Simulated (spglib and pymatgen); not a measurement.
This cell was written in a non-standard basis with a shifted origin.

```cif
data_P2YbZn2
_chemical_formula_sum 'P2 Yb1 Zn2'
_space_group_name_H-M_alt 'P 1'
_space_group_IT_number 1
_cell_length_a 6.98647
_cell_length_b 7.87523
_cell_length_c 4.03363
_cell_angle_alpha 120.810
_cell_angle_beta 30.000
_cell_angle_gamma 116.332
loop_
_space_group_symop_operation_xyz
  'x, y, z'
loop_
_atom_site_label
_atom_site_type_symbol
_atom_site_fract_x
_atom_site_fract_y
_atom_site_fract_z
_atom_site_occupancy
P1 P 0.73728 0.24345 0.67108 1
P2 P 0.40395 0.72543 0.15306 1
Yb1 Yb 0.07062 0.98444 0.41207 1
Zn1 Zn 0.73728 0.62083 0.04846 1
Zn2 Zn 0.40395 0.34805 0.77568 1
```

Problem. Determine the space group and list the independent atoms.

Solution. Trigonal, point group -3m, Pearson symbol hP5; the primitive cell holds 5 atoms. Sites, in one of the equivalent choices of origin:

Space group P-3m1 (No. 164); a = 4.034 Å, b = 4.034 Å, c = 6.764 Å, α = 90.00°, β = 90.00°, γ = 120.00°

```tsv
atom	site	symmetry	x	y	z
Yb	1a	-3m.	0.0000	0.0000	0.0000
Zn	2d	3m.	0.3333	0.6667	0.3636
P	2d	3m.	0.6667	0.3333	0.2590
```

The structure is the DFT-relaxed one (GGA, GGA+U or r2SCAN) of Materials Project entry mp-9582. (spglib and pymatgen; tolerance 0.01 Å.)
